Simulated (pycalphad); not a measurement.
## Solubility of Zn in bcc Cr

Source of the numbers: pycalphad with the COST 507 light-alloy database (1999); pressure 1 atm. No gas phase is included, though pure Zn would boil below 1450 K. The database dates from 1999; later assessments differ in places, in temperatures and in the compounds included. Kinetics are ignored, which matters at the lower temperatures.

Each column gives the Zn content (wt.%) of the matrix in two-phase equilibrium with that one phase alone, all others suspended, so the columns of phases that are not stable there are metastable solubilities; "dissolved" means that the alloy named is a single phase.

```json
[
 {"T (K)": "500", "against CRZN13": "0.0047", "stable phases of Cr-18.16Zn (wt.%)": "bcc + CRZN13"},
 {"T (K)": "620", "against CRZN13": "0.0056", "stable phases of Cr-18.16Zn (wt.%)": "bcc + CRZN13"},
 {"T (K)": "740", "against CRZN13": "0.0062", "stable phases of Cr-18.16Zn (wt.%)": "bcc + CRZN13"},
 {"T (K)": "860", "against CRZN13": "0.0068", "stable phases of Cr-18.16Zn (wt.%)": "bcc + liquid"},
 {"T (K)": "980", "against CRZN13": "0.0072", "stable phases of Cr-18.16Zn (wt.%)": "bcc + liquid"},
 {"T (K)": "1090", "against CRZN13": "0.0076", "stable phases of Cr-18.16Zn (wt.%)": "bcc + liquid"},
 {"T (K)": "1210", "against CRZN13": "0.0079", "stable phases of Cr-18.16Zn (wt.%)": "bcc + liquid"},
 {"T (K)": "1330", "against CRZN13": "0.0081", "stable phases of Cr-18.16Zn (wt.%)": "bcc + liquid"},
 {"T (K)": "1450", "against CRZN13": "0.0083", "stable phases of Cr-18.16Zn (wt.%)": "bcc + liquid"}
]
```

Q: Fit ln x(Zn) against 1/T for the solubility against CRZN13 (mole fractions, points under 5 at.%).

A: The slope gives Q ≈ 3.6 kJ per mole of dissolved Zn, with a prefactor of about 9.0e-5; the line misses the points by up to 0.0034 %.

Database names, with the compositions (at.%) that they take in these runs: CRZN13: Zn 93 Cr 7.
